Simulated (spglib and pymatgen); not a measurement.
```
CELL_PARAMETERS angstrom
     -2.97507     5.35471     2.54969
      2.97507    -5.35471     2.54969
      2.97507     5.35471    -2.54969
ATOMIC_POSITIONS crystal
  Fe 0.25000 0.25000 0.00000
  Fe 0.75000 0.75000 0.00000
  Pd 0.11131 0.38002 0.49133
  Pd 0.88869 0.61998 0.50867
  Pd 0.38869 0.88002 0.26871
  Pd 0.61131 0.11998 0.73129
  Se 0.35606 0.29819 0.65425
  Se 0.64394 0.70181 0.34575
  Se 0.14394 0.79819 0.94213
  Se 0.85606 0.20181 0.05787
```

Question: Compute the reciprocal basis b1, b2, b3 (a_i·b_j = 2π δ_ij).

Answer: rows in 1/Å:
```
0.0000  0.5867  1.2321
1.0560  0.0000  1.2321
1.0560  0.5867  0.0000
```

Zone volume 1.527 Å⁻³.

Question: Reduce the Γ-centred 9×9×9 Monkhorst–Pack mesh by symmetry and time reversal: how many points are left?

Answer: 125 of 729.

Coordinates from mp-12466 of the Materials Project (computed, not measured). (spglib and pymatgen; tolerance 0.01 Å.)
